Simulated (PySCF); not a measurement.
Gas-phase reaction: SnH4 + Cl → SnHCl + 3 H

Computed with PySCF (xtb for GFN2) and rigid-rotor harmonic-oscillator thermochemistry at 1 bar. † marks an energy on the PBE0/def2-TZVP geometry and frequencies; other levels use their own. MP2 and CCSD(T) freeze the core. Open shells (unrestricted): Cl (multiplicity 2), H (multiplicity 2); the rest are closed-shell singlets. GFN2 has no spin-polarisation term. Spin-orbit splitting is ignored; it lowers the true energy and changes the entropy of Cl. Sn: scalar-relativistic def2 core potential, no spin-orbit coupling. SnHCl: computed as isolated molecules; such fragments, hydroxides, amides, oligomers or adducts are transient or little studied in the gas. MP2 isn't extrapolated to the basis-set limit. CCSD(T) isn't extrapolated to the basis-set limit.

```csv
level,"ΔH°(298 K), kJ"
CCSD(T)/def2-TZVPP†,416
GFN2-xTB,…
HF/def2-TZVP†,…
MP2/def2-SVP†,370
PBE/def2-TZVP†,352
PBE0/def2-SVP†,…
PBE0/def2-TZVP,374
r2SCAN/def2-TZVP†,385
ωB97M-V/def2-TZVP†,…
ωB97X-V/def2-TZVP†,403
```

Q: Complete the blanks.

A: 
- GFN2-xTB, ΔH°(298 K), kJ: 410
- HF/def2-TZVP†, ΔH°(298 K), kJ: 319
- PBE0/def2-SVP†, ΔH°(298 K), kJ: 376
- ωB97M-V/def2-TZVP†, ΔH°(298 K), kJ: 396
